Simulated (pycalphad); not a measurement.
## Effect of Zn content in Al-Zn-Sn

Computed with pycalphad from the COST 507 light-alloy database (1999), at 1 atm. These are 1990s assessments: newer ones move some temperatures and phases. Amounts are mole fractions of atoms.

```tsv
alloy	liquidus (K)	first solid	solidus (K)	phases at 550 K
Al-0.64Zn-0.32Sn (at.%)	(withheld)	FCC_A1	(withheld)	FCC_A1 1.00, LIQUID under 0.01
Al-1.28Zn-0.32Sn (at.%)	926	FCC_A1	494	FCC_A1 1.00, LIQUID under 0.01
Al-1.92Zn-0.32Sn (at.%)	924	FCC_A1	489	FCC_A1 1.00, LIQUID under 0.01
Al-3.84Zn-0.32Sn (at.%)	917	FCC_A1	479	FCC_A1 1.00, LIQUID under 0.01
Al-5.12Zn-0.32Sn (at.%)	912	FCC_A1	473	FCC_A1 1.00, LIQUID under 0.01
```

**Question.** What belongs in the gaps?

**Answer.** 
- Al-0.64Zn-0.32Sn (at.%), liquidus (K): 929
- Al-0.64Zn-0.32Sn (at.%), solidus (K): 498

FCC_A1 is fcc.
